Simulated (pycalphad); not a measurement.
CALPHAD calculation (pycalphad, COST 507 light-alloy database (1999)), 1 atm. The database dates from 1999; later assessments differ in places, in temperatures and in the compounds included. Kinetics are ignored, which matters at the lower temperatures.

Molar enthalpy of Cu-9.68Y (at.%) in equilibrium (SER reference):

| T (K) | H (kJ/mol) | phases |
|---|---|---|
| 2000 | 54.01 | LIQUID |
| 1925 | 51.57 | LIQUID |
| 1850 | 49.13 | LIQUID |
| 1775 | 46.69 | LIQUID |
| 1700 | 44.25 | LIQUID |
| 1625 | 41.82 | LIQUID |
| 1550 | 39.38 | LIQUID |
| 1475 | 36.95 | LIQUID |
| 1400 | 34.52 | LIQUID |
| 1325 | 32.09 | LIQUID |
| 1250 | 29.72 | LIQUID |
| 1200 | 28.16 | LIQUID |
| 1175 | 27.38 | LIQUID |
| 1150 | 14.85 | CU6Y + FCC_A1 |
| 1125 | 14.11 | CU6Y + FCC_A1 |
| 1100 | 13.37 | CU6Y + FCC_A1 |
| 1025 | 11.17 | CU6Y + FCC_A1 |
| 950 | 9.00 | CU6Y + FCC_A1 |
| 875 | 6.85 | CU6Y + FCC_A1 |
| 800 | 4.72 | CU6Y + FCC_A1 |
| 725 | 2.63 | CU6Y + FCC_A1 |
| 650 | 0.56 | CU6Y + FCC_A1 |
| 575 | -1.47 | CU6Y + FCC_A1 |
| 500 | -3.48 | CU6Y + FCC_A1 |

Cooling from 1175 K to 1150 K, across the freezing range, releases 12.5 kJ/mol, or 190 J/g. The slope is 31 J/(mol K) in the liquid and 30 J/(mol K) just below the solidus, where it includes any heat of precipitation. Liquidus 1156 K, solidus 1153 K. Changes were sought between steps of 25 K, so a narrower field can be missed.

Database names, with the compositions (at.%) that they take in these runs: CU6Y: Cu 85-87 Y 13-15. FCC_A1 is fcc.
